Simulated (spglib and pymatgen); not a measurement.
Simulated powder pattern, Fe Kα, λ = 1.93735 Å (kinematic, ideal powder, no thermal factors, no anomalous dispersion; the 14 strongest lines at most, above 1 %, up to 2θ = 90°):

```tsv
2θ (°)	I/Imax (%)
18.63	15
22.90	15
26.57	57
30.33	52
33.20	100
44.76	11
46.78	12
47.19	19
47.31	13
48.53	15
51.28	25
56.18	12
65.32	8.5
68.41	9.1
```

Problem. To which candidate does the pattern belong?
A) NaB3H8, Pmmn, origin choice 1 (No. 59), a = 4.7139 Å, b = 8.4318 Å, c = 5.9841 Å, α = β = γ = 90.00°
B) Ca(BH4)2, P4₂/m (No. 84), a = b = 6.9789 Å, c = 4.3620 Å, α = β = γ = 90.00°
C) Cd(BH4)2, P4₂nm (No. 102), a = b = 5.8648 Å, c = 6.1722 Å, α = β = γ = 90.00°
D) Mn(BH4)2, P-4n2 (No. 118), a = b = 5.5999 Å, c = 5.9529 Å, α = β = γ = 90.00°

Solution. A, NaB3H8, Pmmn, origin choice 1 (No. 59), a = 4.7139 Å, b = 8.4318 Å, c = 5.9841 Å, α = β = γ = 90.00°

Other candidates: Ca(BH4)2, DFT-relaxed, Materials Project mp-1181812; Cd(BH4)2, DFT-relaxed, Materials Project mp-1190754; Mn(BH4)2, DFT-relaxed, Materials Project mp-1190456.

Coordinates from mp-1191970 of the Materials Project (computed, not measured). By spglib and pymatgen, symprec 0.01 Å.
